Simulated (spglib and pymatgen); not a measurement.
## Mn$_{7}$PbO$_{12}$ in Im-3

```cif
data_Mn14O24Pb2
_chemical_formula_sum 'Mn14 Pb2 O24'
_space_group_name_H-M_alt 'Im-3'
_space_group_IT_number 204
_space_group_name_Hall '-I 2 2 3'
_cell_length_a 7.56930
_cell_length_b 7.56930
_cell_length_c 7.56930
_cell_angle_alpha 90.000
_cell_angle_beta 90.000
_cell_angle_gamma 90.000
loop_
_atom_site_label
_atom_site_type_symbol
_atom_site_symmetry_multiplicity
_atom_site_Wyckoff_symbol
_atom_site_fract_x
_atom_site_fract_y
_atom_site_fract_z
_atom_site_occupancy
Mn1 Mn 6 b 0.00000 0.00000 0.50000 1
Mn2 Mn 8 c 0.25000 0.25000 0.25000 1
Pb1 Pb 2 a 0.00000 0.00000 0.00000 1
O1 O 24 g 0.00000 0.18158 0.31280 1
```

Question: What layers does a cut along (110) meet, and what is the surface unit cell?

Answer: Surface mesh 6.555 Å × 6.555 Å, angle 109.5°, area 40.51 Å². The stacking repeats (up to a lateral shift) every 5.352 Å. Layers (atoms within 0.1 Å grouped), per mesh:

| layer | height (Å) | atoms | gap to next (Å) |
|---|---|---|---|
| 1 | 0.03 | O2 Mn4 | 1.00 |
| 2 | 1.03 | O2 | 0.70 |
| 3 | 1.73 | O2 | 0.27 |
| 4 | 2.00 | O | 0.70 |
| 5 | 2.71 | Mn3 Pb | 0.70 |
| 6 | 3.41 | O | 0.27 |
| 7 | 3.68 | O2 | 0.70 |
| 8 | 4.38 | O2 | 1.00 |

The structure is the DFT-relaxed one (GGA, GGA+U or r2SCAN) of Materials Project entry mp-1105431. (spglib and pymatgen; tolerance 0.01 Å.)
